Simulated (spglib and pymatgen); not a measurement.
This cell was written in a non-standard basis with a shifted origin.

```
CELL_PARAMETERS angstrom
      0.00000   -12.13165    -7.80985
    -12.92001     0.00000     7.80985
      0.00000    12.13165     0.00000
ATOMIC_POSITIONS crystal
  Cs 0.94249 0.01208 0.46791
  Cs 0.64985 0.21944 0.67527
  Cs 0.15265 0.51208 0.28861
  Cs 0.86001 0.71944 0.49597
  Cs 0.15265 0.51208 0.67807
  Cs 0.94249 0.01208 0.07845
  Cs 0.64985 0.21944 0.28581
  Cs 0.86001 0.71944 0.88543
  Sn 0.33798 0.30019 0.66867
  Sn 0.46452 0.43133 0.29521
  Sn 0.46912 0.93133 0.29981
  Sn 0.33338 0.80019 0.66407
  Te 0.61742 0.74100 0.94811
  Te 0.18508 0.99052 0.01577
  Te 0.38027 0.93602 0.89030
  Te 0.56275 0.43602 0.71410
  Te 0.37395 0.59035 0.20464
  Te 0.42855 0.14117 0.75924
  Te 0.23975 0.29550 0.89110
  Te 0.38027 0.93602 0.53162
  Te 0.87773 0.09035 0.70842
  Te 0.93556 0.24100 0.26625
  Te 0.56275 0.43602 0.07278
  Te 0.42223 0.79550 0.43226
  Te 0.42223 0.79550 0.07358
  Te 0.23975 0.29550 0.24978
  Te 0.92477 0.64117 0.25546
  Te 0.86694 0.49052 0.69763
```

**Question.** Find the space group, the conventional cell and the occupied Wyckoff positions.

**Answer.** Orthorhombic, point group mmm, Pearson symbol oP28; the primitive cell holds 28 atoms. Sites, in one of the equivalent choices of origin:

Space group Pnma (No. 62); a = 12.9200 Å, b = 12.1317 Å, c = 7.8098 Å, α = β = γ = 90.00°

| atom | site | symmetry | x | y | z |
|---|---|---|---|---|---|
| Cs | 8d | 1 | 0.1463 | 0.0553 | 0.8949 |
| Sn | 4c | .m. | 0.4344 | 0.2500 | 0.0023 |
| Te | 4c | .m. | 0.1248 | 0.7500 | 0.1591 |
| Te | 4c | .m. | 0.2754 | 0.2500 | 0.2519 |
| Te | 8d | 1 | 0.0703 | 0.0707 | 0.4088 |

Coordinates from mp-28877 of the Materials Project (computed, not measured). By spglib and pymatgen, symprec 0.01 Å.
